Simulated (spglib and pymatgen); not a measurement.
# BaSrMgWO6 in F-43m

Space group F-43m (No. 216); a = 8.136 Å, b = 8.136 Å, c = 8.136 Å, α = 90.00°, β = 90.00°, γ = 90.00°

```json
[
 {"atom": "Ba", "site": "4c", "symmetry": "-43m", "x": "0.2500", "y": "0.2500", "z": "0.2500"},
 {"atom": "Sr", "site": "4d", "symmetry": "-43m", "x": "0.7500", "y": "0.7500", "z": "0.7500"},
 {"atom": "Mg", "site": "4b", "symmetry": "-43m", "x": "0.5000", "y": "0.5000", "z": "0.5000"},
 {"atom": "W", "site": "4a", "symmetry": "-43m", "x": "0.0000", "y": "0.0000", "z": "0.0000"},
 {"atom": "O", "site": "24f", "symmetry": "2.mm", "x": "0.0000", "y": "0.0000", "z": "0.2409"}
]
```

Problem. Decompose the zone-centre vibrations into irreducible representations and say which are IR or Raman active.

Solution. Point group -43m, 10 atoms in the primitive cell, 30 modes. Γ = A1 + E + 2T1 + 7T2. Acoustic: T2. IR active: 6T2. Raman active: A1 + E + 6T2. Silent: 2T1. (Labels as in phonopy's character tables, standard setting.)

Structure: Materials Project mp-1227368, relaxed with DFT. Worked out with spglib and pymatgen to 0.01 Å.
